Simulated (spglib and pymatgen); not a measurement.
**Nb4Co4Si7: a form to analyse**

```cif
data_Co16Nb16Si28
_chemical_formula_sum 'Nb16 Co16 Si28'
_space_group_name_H-M_alt 'I4/mmm'
_space_group_IT_number 139
_space_group_name_Hall '-I 4 2'
_cell_length_a 12.51014
_cell_length_b 12.51014
_cell_length_c 4.95607
_cell_angle_alpha 90.000
_cell_angle_beta 90.000
_cell_angle_gamma 90.000
loop_
_atom_site_label
_atom_site_type_symbol
_atom_site_symmetry_multiplicity
_atom_site_Wyckoff_symbol
_atom_site_fract_x
_atom_site_fract_y
_atom_site_fract_z
_atom_site_occupancy
Nb1 Nb 8 j 0.00000 0.19184 0.50000 1
Nb2 Nb 8 h 0.13414 0.13414 0.00000 1
Co1 Co 16 k 0.14851 0.35149 0.25000 1
Si1 Si 8 h 0.29048 0.29048 0.00000 1
Si2 Si 8 j 0.09446 0.50000 0.00000 1
Si3 Si 4 e 0.00000 0.00000 0.24942 1
Si4 Si 8 i 0.00000 0.29975 0.00000 1
```

Problem. Compute the powder pattern for Cu Kα radiation (λ = 1.54184 Å).

Solution. Simulated powder pattern, Cu Kα, λ = 1.54184 Å (kinematic, ideal powder, no thermal factors, no anomalous dispersion; the 30 strongest lines at most, above 1 %, up to 2θ = 90°):

```
2θ (°)  I/Imax (%)             hkl
------  ----------  --------------
27.96          9.9           (301)
28.54           13           (400)
30.31          7.5           (330)
31.47           18           (321)
34.66           16           (411)
36.25          7.9           (002)
37.70          8.6           (112)
40.38          100     (431)+(501)
40.80           23           (440)
41.78          8.1           (222)
43.07           58           (312)
43.40           28           (600)
46.77          5.9           (402)
47.95           10           (332)
49.12           11           (422)
51.67          7.0     (550)+(710)
54.59          4.9           (701)
59.07          4.5           (800)
60.77          7.0           (651)
62.75          5.4     (811)+(741)
64.74           11     (712)+(552)
66.90          7.8           (840)
68.00           21     (433)+(503)
68.54           22           (732)
76.95          7.4           (004)
78.53          5.4           (842)
83.17          8.6        (10 4 0)
84.64          5.0           (871)
86.44          4.8           (772)
87.31          7.1  (10 0 2)+(862)
```

The structure is the DFT-relaxed one (GGA, GGA+U or r2SCAN) of Materials Project entry mp-984586. Worked out with spglib and pymatgen to 0.01 Å.
